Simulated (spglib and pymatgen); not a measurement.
**DyIn5Rh in P4/mmm**

Space group P4/mmm (No. 123); a = b = 4.633 Å, c = 7.425 Å, α = β = γ = 90.00°

| atom | site | symmetry | x | y | z |
|---|---|---|---|---|---|
| Dy | 1a | 4/mmm | 0.0000 | 0.0000 | 0.0000 |
| In | 1c | 4/mmm | 0.5000 | 0.5000 | 0.0000 |
| In | 4i | 2mm. | 0.0000 | 0.5000 | 0.3007 |
| Rh | 1b | 4/mmm | 0.0000 | 0.0000 | 0.5000 |

In a 2×2×2 supercell of the conventional cell, repeated periodically, the Rh atom at (0.0000, 0.0000, 0.5000) of the first cell is replaced by Sc; no atom relaxes.

Task: Give the symmetry of the changed crystal and its independent sites.

Result: Tetragonal, point group 4/mmm (order 16, from 16), Pearson symbol tP56. (No energy is implied.) Sites in one of the equivalent settings:

Space group P4/mmm (No. 123); a = 9.2652 Å, b = 9.2652 Å, c = 14.8502 Å, α = 90.00°, β = 90.00°, γ = 90.00°

```csv
atom,site,symmetry,x,y,z
Dy,2g,4mm,0.0000,0.0000,0.2500
Dy,4i,2mm.,0.0000,0.5000,0.2500
Dy,2h,4mm,0.5000,0.5000,0.2500
In,8r,..m,0.2500,0.2500,0.2500
In,8s,.m.,0.0000,0.2500,0.0996
In,8s,.m.,0.0000,0.2500,0.4004
In,8t,.m.,0.2500,0.5000,0.0996
In,8t,.m.,0.2500,0.5000,0.4004
Sc,1a,4/mmm,0.0000,0.0000,0.0000
Rh,1b,4/mmm,0.0000,0.0000,0.5000
Rh,2f,mmm.,0.0000,0.5000,0.0000
Rh,2e,mmm.,0.0000,0.5000,0.5000
Rh,1c,4/mmm,0.5000,0.5000,0.0000
Rh,1d,4/mmm,0.5000,0.5000,0.5000
```

The structure is the DFT-relaxed one (GGA, GGA+U or r2SCAN) of Materials Project entry mp-20996. (spglib and pymatgen; tolerance 0.01 Å.)
